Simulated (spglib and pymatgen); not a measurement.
```cif
data_H16Ca32N16
_chemical_formula_sum 'Ca32 H16 N16'
_space_group_name_H-M_alt 'Fd-3m :1'
_space_group_IT_number 227
_space_group_name_Hall 'F 4d 2 3 -1d'
_cell_length_a 10.08824
_cell_length_b 10.08824
_cell_length_c 10.08824
_cell_angle_alpha 90.000
_cell_angle_beta 90.000
_cell_angle_gamma 90.000
loop_
_atom_site_label
_atom_site_type_symbol
_atom_site_symmetry_multiplicity
_atom_site_Wyckoff_symbol
_atom_site_fract_x
_atom_site_fract_y
_atom_site_fract_z
_atom_site_occupancy
Ca1 Ca 32 e 0.38696 0.38696 0.38696 1
H1 H 16 c 0.12500 0.12500 0.12500 1
N1 N 16 d 0.62500 0.62500 0.62500 1
```

Task: Decompose the zone-centre vibrations into irreducible representations and say which are IR or Raman active.

Result: Point group m-3m, 16 atoms in the primitive cell, 48 modes. Γ = A1g + Eg + T1g + 2T2g + 3A2u + 3Eu + 6T1u + 3T2u. Acoustic: T1u. IR active: 5T1u. Raman active: A1g + Eg + 2T2g. Silent: T1g + 3A2u + 3Eu + 3T2u. (Labels as in phonopy's character tables, standard setting.)

Structure: Materials Project mp-24119, relaxed with DFT. (spglib and pymatgen; tolerance 0.01 Å.)
